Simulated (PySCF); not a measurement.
Gas-phase reaction: 2 AlH₃ + CH₄ + C₃H₄ (propyne) → 2 AlH(CH₃)₂

Method: PySCF energies plus ideal-gas RRHO corrections (1 bar). † marks an energy on the PBE0/def2-TZVP geometry and frequencies; other levels use their own. 6-31G* has spherical d functions here. All species are closed-shell singlets. B3LYP is the form with VWN-RPA correlation. Methyl groups turn as free rotors in AlH(CH₃)₂. AlH₃, AlH(CH₃)₂: computed as isolated molecules; such fragments, hydroxides, amides, oligomers or adducts are transient or little studied in the gas. The harmonic model lacks anharmonicity and excited electronic states, which grow with temperature; levels with a mode under 35 cm⁻¹ are left out.

ΔH° and ΔS° at 298 K: B3LYP/6-31G* -338 kJ, -228 J/K; HF/6-31G* -297 kJ, -227 J/K; M06-2X/def2-TZVP† -391 kJ, -226 J/K; PBE/def2-SVP -377 kJ, -225 J/K.

Question: With the heat capacities included, give log10 K (1 bar) at 800, 1200, 1400, 2000, 2500 K from B3LYP/6-31G*, HF/6-31G*, M06-2X/def2-TZVP†, PBE/def2-SVP.

Answer: 
```tsv
T (K)	B3LYP/6-31G*	HF/6-31G*	M06-2X/def2-TZVP†	PBE/def2-SVP
800	10.1	7.5	13.8	12.9
1200	2.8	1.0	5.3	4.7
1400	0.7	-0.8	2.9	2.4
2000	-3.0	-4.0	-1.4	-1.7
2500	-4.7	-5.5	-3.4	-3.6
```
